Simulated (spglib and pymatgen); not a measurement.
Space group C2/m (No. 12); a = 12.606 Å, b = 6.349 Å, c = 6.435 Å, α = γ = 90.00°, β = 90.03°

| atom | site | symmetry | x | y | z |
|---|---|---|---|---|---|
| V | 4i | m | 0.3852 | 0.0000 | 0.0865 |
| Ag | 8j | 1 | 0.1199 | 0.2442 | 0.3813 |
| P | 4i | m | 0.3466 | 0.5000 | 0.1507 |
| O | 4i | m | 0.0101 | 0.5000 | 0.2031 |
| O | 4i | m | 0.0985 | 0.0000 | 0.6350 |
| O | 8j | 1 | 0.3813 | 0.3035 | 0.0235 |
| O | 4i | m | 0.3010 | 0.0000 | 0.2858 |
| O | 4i | m | 0.2231 | 0.5000 | 0.1738 |

Problem. Expand the sites to the full conventional cell.

Solution. 40 atoms, in fractional coordinates:

```
atom       x       y       z
----  ------  ------  ------
V     0.1148  0.5000  0.9135
V     0.3852  0.0000  0.0865
V     0.6148  0.0000  0.9135
V     0.8852  0.5000  0.0865
Ag    0.1199  0.2442  0.3813
Ag    0.1199  0.7558  0.3813
Ag    0.3801  0.2558  0.6187
Ag    0.3801  0.7442  0.6187
Ag    0.6199  0.2558  0.3813
Ag    0.6199  0.7442  0.3813
Ag    0.8801  0.2442  0.6187
Ag    0.8801  0.7558  0.6187
P     0.1534  0.0000  0.8493
P     0.3466  0.5000  0.1507
P     0.6534  0.5000  0.8493
P     0.8466  0.0000  0.1507
O     0.0101  0.5000  0.2031
O     0.4899  0.0000  0.7969
O     0.5101  0.0000  0.2031
O     0.9899  0.5000  0.7969
O     0.0985  0.0000  0.6350
O     0.4015  0.5000  0.3650
O     0.5985  0.5000  0.6350
O     0.9015  0.0000  0.3650
O     0.1187  0.1965  0.9765
O     0.1187  0.8035  0.9765
O     0.3813  0.3035  0.0235
O     0.3813  0.6965  0.0235
O     0.6187  0.3035  0.9765
O     0.6187  0.6965  0.9765
O     0.8813  0.1965  0.0235
O     0.8813  0.8035  0.0235
O     0.1990  0.5000  0.7142
O     0.3010  0.0000  0.2858
O     0.6990  0.0000  0.7142
O     0.8010  0.5000  0.2858
O     0.2231  0.5000  0.1738
O     0.2769  0.0000  0.8262
O     0.7231  0.0000  0.1738
O     0.7769  0.5000  0.8262
```

Structure: Materials Project mp-558255, relaxed with DFT. (spglib and pymatgen; tolerance 0.01 Å.)
